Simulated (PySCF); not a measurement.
Job for PySCF: R-B3LYP/6-311+G** on C4H10O (SMILES CCCCO).

```python
from pyscf import gto, scf, dft, mp
from pyscf.data.elements import chemcore

mol = gto.M(
    atom='''
    C     1.75244332    0.39797010    0.46468215
    C     0.97606375   -0.32423862   -0.63603604
    C    -0.45886184   -0.69776953   -0.25452592
    C    -1.37323201    0.49999982   -0.03447861
    O    -2.72850075    0.12317559    0.19496092
    H     2.78740980    0.57136439    0.16481773
    H     1.76797476   -0.19381401    1.38361907
    H     1.31475667    1.36836352    0.70392982
    H     1.51137920   -1.23735373   -0.90914221
    H     0.95710665    0.29592893   -1.53826318
    H    -0.90034705   -1.31652060   -1.04007961
    H    -0.44345625   -1.30917975    0.65652708
    H    -1.39348009    1.12270837   -0.93138745
    H    -1.00737295    1.12410468    0.78882495
    H    -2.76188322   -0.42473918    0.98655130
    ''',
    basis='6-311+g**',
    charge=0, spin=0, verbose=3, max_memory=1800)
mf = dft.RKS(mol, xc='b3lyp')
mf.conv_tol = 1e-8
mf.max_cycle = 100
mf.kernel()
if not mf.converged:
    mf = mf.newton().run(mf.mo_coeff, mf.mo_occ)
```

Problem. Give the final energy of this run.

Solution. -233.7419 hartree.
